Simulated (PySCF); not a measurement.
Computed shifts of a molecule C₃H₉Al, PBE/pcSseg-1 (PySCF), GIAO, gas phase, atoms alike by connectivity averaged where their shifts nearly agree, in ppm (number of nuclei): ¹H: 5.96 (2), 1.65 (6), 0.58 (1). ¹³C: 25.7 (1), 23.6 (2). References: ¹H against TMS (σ = 31.49 ppm); ¹³C against TMS (σ = 182.0 ppm), references at their B3LYP-D3(BJ)/def2-TZVP geometries, non-relativistic. The structure is a stationary point at ωB97X-D3(BJ)/def2-SVP. One conformer was computed; it need not be the lowest.

**Question.** Identify the compound among the candidates.
A) CC[CH2][AlH2]
B) C[CH](C)[AlH2]
C) [CH3][Al]([CH3])[CH3]
D) C[CH2][AlH][CH3]

**Answer.** B, C[CH](C)[AlH2]
